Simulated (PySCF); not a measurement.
Gas-phase reaction: 2 TaCl4NH2 + 2 NH2 ⇌ 2 TaCl3NH + Cl2 + 2 NH3

Method: PySCF energies plus ideal-gas RRHO corrections (1 bar). † marks an energy on the PBE0/def2-TZVP geometry and frequencies. MP2 freezes the core. Open shells (unrestricted): NH2 (multiplicity 2); the rest are closed-shell singlets. Ta: scalar-relativistic def2 core potential, no spin-orbit coupling. TaCl4NH2, TaCl3NH: computed as isolated molecules; such fragments, hydroxides, amides, oligomers or adducts are transient or little studied in the gas. MP2 isn't extrapolated to the basis-set limit.

ωB97M-V/def2-TZVP† gives ΔH°(298 K) = -26 kJ.

What do LDA/def2-TZVP†, MP2/def2-TZVPP†, MP2/def2-SVP† give?

LDA/def2-TZVP†: -60 kJ; MP2/def2-TZVPP†: -87 kJ; MP2/def2-SVP†: -67 kJ. For scale, ΔH°(298 K) is -26 kJ at this level, -23 kJ at ωB97X-V/def2-TZVP†, and runs from -87 to 120 kJ over the 16 levels computed.
